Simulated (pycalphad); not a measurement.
An equivalent pycalphad script:

```python
from pycalphad import Database, equilibrium, calculate, variables as v
import numpy as np
db = Database('COST507.tdb')
comps = ['AL', 'W', 'VA']
phases = ['AL12W', 'AL2W', 'AL4W', 'AL5W', 'AL77W23', 'AL7W3', 'BCC_A2', 'FCC_A1', 'LIQUID']
eq = equilibrium(db, comps, phases, {v.X('W'): 0.099, v.T: np.arange(1850, 499, -25), v.P: 101325, v.N: 1}, output=['HM', 'SM'])
```

Source of the numbers: pycalphad with the COST 507 light-alloy database (1999); pressure 1 atm. These are 1990s assessments: newer ones move some temperatures and phases. Phase fractions are per mole of atoms. Diffusion is slow at the low end, where real alloys seldom reach equilibrium.

Results at three of the temperatures:

```
T = 1650.00 K, P = 101325 Pa, N = 1 mol of atoms
G = -97502 J/mol, H = 49902 J/mol, S = 89.34 J/(mol K)  (SER reference)
chemical potentials (J/mol): Al -97159, W -100623
phase             fraction      x(Al)       x(W)
LIQUID              1.0000     0.9010     0.0990
```

```
T = 1050.00 K, P = 101325 Pa, N = 1 mol of atoms
G = -50880 J/mol, H = 20280 J/mol, S = 67.77 J/(mol K)  (SER reference)
chemical potentials (J/mol): Al -46402, W -91637
phase             fraction      x(Al)       x(W)
AL5W                0.5920     0.8333     0.1667
LIQUID              0.4080     0.9992   0.000825
```

```
T = 500.00 K, P = 101325 Pa, N = 1 mol of atoms
G = -21357 J/mol, H = -838 J/mol, S = 41.04 J/(mol K)  (SER reference)
chemical potentials (J/mol): Al -16066, W -69516
phase             fraction      x(Al)       x(W)
AL12W               0.7540     0.9231     0.0769
AL5W                0.2460     0.8333     0.1667
```

Changes of the phase set, refined by bisection:

```json
[
 {"T (K)": "1587.6", "phases above": "LIQUID", "phases below": "AL4W + LIQUID"},
 {"T (K)": "1150 ± 1", "phases above": "AL4W + LIQUID", "phases below": "AL5W + LIQUID"},
 {"T (K)": "969.5", "phases above": "AL5W + LIQUID", "phases below": "AL12W + AL5W"}
]
```

Database names, with the compositions (at.%) that they take in these runs: AL4W: Al 80 W 20; AL5W: Al 83 W 17; AL12W: Al 92 W 8.
